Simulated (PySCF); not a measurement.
Gas-phase reaction: 2 B₃N₃Cl₃H₃ → BCl₂NH₂ + 4 N + H₂BNH₂ + 4 BCl

Method: PySCF energies (xtb for GFN2) plus ideal-gas RRHO corrections (1 bar). † marks an energy on the PBE0/def2-TZVP geometry and frequencies; other levels use their own. MP2 freezes the core. 6-31G* has spherical d functions here. Open shells (unrestricted): N (multiplicity 4); the rest are closed-shell singlets. GFN2 has no spin-polarisation term. B3LYP is the form with VWN-RPA correlation. BCl₂NH₂, H₂BNH₂: computed as isolated molecules; such fragments, hydroxides, amides, oligomers or adducts are transient or little studied in the gas. MP2 isn't extrapolated to the basis-set limit.

| level | ΔH°(298 K), kJ |
|---|---|
| B3LYP/6-31G* | (withheld) |
| B3LYP/def2-TZVP† | 4093 |
| GFN2-xTB | 5427 |
| HF/6-31G* | (withheld) |
| HF/def2-TZVP† | 3000 |
| M06-2X/def2-TZVP† | 4195 |
| MP2/def2-SVP† | (withheld) |
| PBE/def2-SVP | 4434 |
| PBE0/def2-SVP† | 4360 |
| ωB97M-V/def2-TZVP† | 4169 |
| ωB97X-V/def2-TZVP† | (withheld) |

Some entries are withheld; supply them.


- B3LYP/6-31G*, ΔH°(298 K), kJ: 4123
- HF/6-31G*, ΔH°(298 K), kJ: 3010
- MP2/def2-SVP†, ΔH°(298 K), kJ: 4149
- ωB97X-V/def2-TZVP†, ΔH°(298 K), kJ: 4204
